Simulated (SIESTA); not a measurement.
Worked example: self-consistent single point of a (001) slab of Hf (cut from a parent of space group no. 194; 4 atoms in the cell) in SIESTA.

Method of the run: GGA PBE, numerical atomic orbitals TZP, PseudoDojo PBE standard norm-conserving potentials (rewritten from UPF to PSML) in SIESTA 5.4.2.

```
Hf
1.0
    3.18216     0.00000     0.00000
   -1.59108     2.75583     0.00000
    0.00000     0.00000    17.67890
Hf
4
Direct
  0.01132   0.02503   0.71817
  0.97040   0.97636   0.42546
  0.37985   0.67161   0.28015
  0.63843   0.32699   0.57623
```

Reference input (self-consistent single point, DFT, GGA PBE, numerical atomic orbitals TZP, PseudoDojo PBE standard norm-conserving potentials (rewritten from UPF to PSML)): XC.functional = GGA; XC.authors = PBE; potentials = PseudoDojo PBE standard; PAO.BasisSize = TZP; PAO.EnergyShift = 0.005 Ry; MeshCutoff = 300 Ry; kgrid.MonkhorstPack = 10 10 1; OccupationFunction = MP; OccupationMPOrder = 0; ElectronicTemperature = 100 meV; MaxSCFIterations = 150; SCF.Mixer.Method = Broyden. This run's input differs from it in these lines:

```diff
@@ -27,3 +27,3 @@
 PAO.EnergyShift              0.005 Ry
-MeshCutoff                   300 Ry
+MeshCutoff                   75 Ry
 %block kgrid.MonkhorstPack
```

Output (repeated stretches shortened):

```
        iscf     Eharris(eV)        E_KS(eV)     FreeEng(eV)     dDmax    Ef(eV) dHmax(eV)
   scf:    1    -6095.608350    -6126.148363    -6126.179183  1.635428 -3.466245 15.430345
   scf:    2    -5375.684585    -5910.045765    -5910.063035  0.608266 -2.971274 88.231933
   scf:    3    -6177.295839    -6132.614458    -6132.645195  0.561509 -3.442713 15.062611
   scf:    4    -6132.872734    -6133.751920    -6133.777312  0.026806 -3.482195 11.410388
   scf:    5    -6136.250040    -6135.304079    -6135.332546  0.027424 -3.548211  8.055683
   [... 13 lines left out ...]
   scf:   19    -6136.642358    -6136.642359    -6136.676713  0.000020 -3.897398  0.002598
   scf:   20    -6136.642361    -6136.642360    -6136.676713  0.000037 -3.897396  0.003367
   scf:   21    -6136.642361    -6136.642361    -6136.676713  0.000039 -3.897397  0.002737
   scf:   22    -6136.642361    -6136.642361    -6136.676714  0.000015 -3.897427  0.000843
SCF Convergence by DM+H criterion
max |DM_out - DM_in|         :     0.0000153956
max |H_out - H_in|      (eV) :     0.0008431172
SCF cycle converged after 22 iterations

Using DM_out to compute the final energy and forces

siesta: E_KS(eV) =            -6136.6424

siesta: E_KS - E_eggbox =     -6136.6424

siesta: Atomic forces (eV/Ang):
     1   -0.123482   -0.134693   -0.569903
     2    0.261989    0.163516   -0.529920
     3   -0.273390   -0.116005    0.687395
     4    0.125279    0.082532    0.411688
   Tot   -0.009604   -0.004650   -0.000740
   Max    0.687395
   Res    0.352027    sqrt( Sum f_i^2 / 3N )
   Max    0.687395    constrained

Stress tensor Voigt[x,y,z,yz,xz,xy] (kbar):       18.24       25.09       35.35        1.43       -4.11       -3.87
(Free)E + p*V (eV/cell)    -6139.2145
   [... lines left out ...]
siesta: FreeEng =     -6136.676714
   [... lines left out ...]

siesta: Cell volume =        155.035238 Ang**3

siesta: Pressure (static):
siesta:                Solid            Molecule  Units
siesta:          -0.00017828         -0.00009321  Ry/Bohr**3
siesta:          -0.01636935         -0.00855771  eV/Ang**3
siesta:         -26.22658493        -13.71096419  kBar

siesta: Electric dipole (a.u.)  =   -0.000000   -0.000000    0.014894
siesta: Electric dipole (Debye) =   -0.000000   -0.000000    0.037856
```

The run converged in 22 iterations. Against the reference run the free energy falls by 35.7 meV/atom and the largest force moves little (0.742 to 0.749 eV/Å).

The starting cell was generated: these elements placed on a structure prototype, without a prior relaxation; it need not be a known phase or ordering of this composition. The slab is cut from that crystal, and its faces are unrelaxed. Its atoms were displaced at random. Values carry the incompleteness of an atom-centred basis.
